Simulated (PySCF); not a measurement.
Gas-phase reaction: 4 GaCl3 + Ga2H6 ⇌ 6 GaHCl2

Computed with PySCF and rigid-rotor harmonic-oscillator thermochemistry at 1 bar. † marks an energy on the PBE0/def2-TZVP geometry and frequencies; other levels use their own. All species are closed-shell singlets. Ga: all electrons, no relativistic terms. Ga2H6, GaHCl2: computed as isolated molecules; such fragments, hydroxides, amides, oligomers or adducts are transient or little studied in the gas.

r2SCAN/def2-TZVP† gives ΔH°(298 K) = 25 kJ.

Question: What do PBE0/def2-QZVP†, PBE/def2-SVP, PBE0/def2-SVP† give?

Answer: PBE0/def2-QZVP†: 10 kJ; PBE/def2-SVP: 12 kJ; PBE0/def2-SVP†: 15 kJ. For scale, ΔH°(298 K) is 25 kJ at this level, 12 kJ at ωB97M-V/def2-TZVP†, and runs from -47 to 51 kJ over the 19 levels computed.
